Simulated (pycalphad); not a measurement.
# Freezing of Sn-Zr alloys with rising Zr

Source of the numbers: pycalphad with the COST 507 light-alloy database (1999); pressure 1 atm. These are 1990s assessments: newer ones move some temperatures and phases. Phase fractions are per mole of atoms.

Scheil-Gulliver runs (no diffusion in the solid, steps of 2 K) beside full equilibrium.

```
alloy             liquidus (K)  Scheil, half solid (K)  Scheil, 80 % solid (K)  Scheil, invariant end (K)  liquid left at that end  equilibrium solidus (K)
----------------  ------------  ----------------------  ----------------------  -------------------------  -----------------------  -----------------------
Sn-3.82Zr (at.%)           ___    at the invariant end    at the invariant end                        502                      ___                      502
Sn-5.1Zr (at.%)           1095    at the invariant end    at the invariant end                        502                     0.86                      502
Sn-15.3Zr (at.%)          1391    at the invariant end    at the invariant end                        502                     0.55                      502
```

Task: What belongs in the gaps?

Result: 
- Sn-3.82Zr (at.%), liquidus (K): 1001
- Sn-3.82Zr (at.%), liquid left at that end: 0.90
